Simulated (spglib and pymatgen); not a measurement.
## CsNb4Br11: one structure

Space group Pmma (No. 51); a = 17.067 Å, b = 7.367 Å, c = 7.281 Å, α = β = γ = 90.00°

| atom | site | symmetry | x | y | z |
|---|---|---|---|---|---|
| Cs | 2f | mm2 | 0.2500 | 0.5000 | 0.5101 |
| Nb | 4i | .m. | 0.1383 | 0.0000 | 0.1187 |
| Nb | 4g | .2. | 0.0000 | 0.2061 | 0.0000 |
| Br | 4j | .m. | 0.5846 | 0.5000 | 0.1322 |
| Br | 4i | .m. | 0.5877 | 0.0000 | 0.2151 |
| Br | 8l | 1 | 0.0771 | 0.2526 | 0.3140 |
| Br | 2e | mm2 | 0.2500 | 0.0000 | 0.4047 |
| Br | 4k | m.. | 0.7500 | 0.2359 | 0.0107 |

Question: List the spots of the zero-order Laue zone for the beam along [011].

Answer: one of each Friedel pair, out to 0.40 1/Å (kinematic intensities, thin crystal, no double diffraction; above 0.5 % of the strongest):

```tsv
hkl	g (1/Å)	d (Å)	I (%)
200	0.117	8.534	5.9
0 1 -1	0.193	5.178	18
1 1 -1	0.202	4.955	6.4
1 -1 1	0.202	4.955	6.4
2 1 -1	0.226	4.427	2.2
2 -1 1	0.226	4.427	2.2
400	0.234	4.267	2.4
5 1 -1	0.351	2.850	1.2
5 -1 1	0.351	2.850	1.2
600	0.352	2.845	100
0 2 -2	0.386	2.589	1.5
1 2 -2	0.391	2.560	1.7
1 -2 2	0.391	2.560	1.7
6 1 -1	0.401	2.493	2.4
6 -1 1	0.401	2.493	2.4
```

The structure is the DFT-relaxed one (GGA, GGA+U or r2SCAN) of Materials Project entry mp-569853. Analysis: spglib and pymatgen, 0.01 Å.
